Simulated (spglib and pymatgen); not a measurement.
```cif
data_Cu36Nd4Sn16
_chemical_formula_sum 'Nd4 Cu36 Sn16'
_space_group_name_H-M_alt 'I4/mcm'
_space_group_IT_number 140
_space_group_name_Hall '-I 4 2c'
_cell_length_a 8.63561
_cell_length_b 8.63561
_cell_length_c 12.43614
_cell_angle_alpha 90.000
_cell_angle_beta 90.000
_cell_angle_gamma 90.000
loop_
_atom_site_label
_atom_site_type_symbol
_atom_site_symmetry_multiplicity
_atom_site_Wyckoff_symbol
_atom_site_fract_x
_atom_site_fract_y
_atom_site_fract_z
_atom_site_occupancy
Nd1 Nd 4 a 0.00000 0.00000 0.25000 1
Cu1 Cu 16 k 0.05562 0.19912 0.00000 1
Cu2 Cu 16 l 0.10905 0.39095 0.17373 1
Cu3 Cu 4 d 0.00000 0.50000 0.00000 1
Sn1 Sn 16 l 0.31495 0.18505 0.12730 1
```

### Question
Decompose the zone-centre vibrations into irreducible representations and say which are IR or Raman active.

### Answer
Point group 4/mmm, 28 atoms in the primitive cell, 84 modes. Γ = 6A1g + 5A2g + 4B1g + 6B2g + 9Eg + 3A1u + 7A2u + 6B1u + 3B2u + 13Eu. Acoustic: A2u + Eu. IR active: 6A2u + 12Eu. Raman active: 6A1g + 4B1g + 6B2g + 9Eg. Silent: 5A2g + 3A1u + 6B1u + 3B2u. (Labels as in phonopy's character tables, standard setting.)

The structure is the DFT-relaxed one (GGA, GGA+U or r2SCAN) of Materials Project entry mp-607080. Worked out with spglib and pymatgen to 0.01 Å.
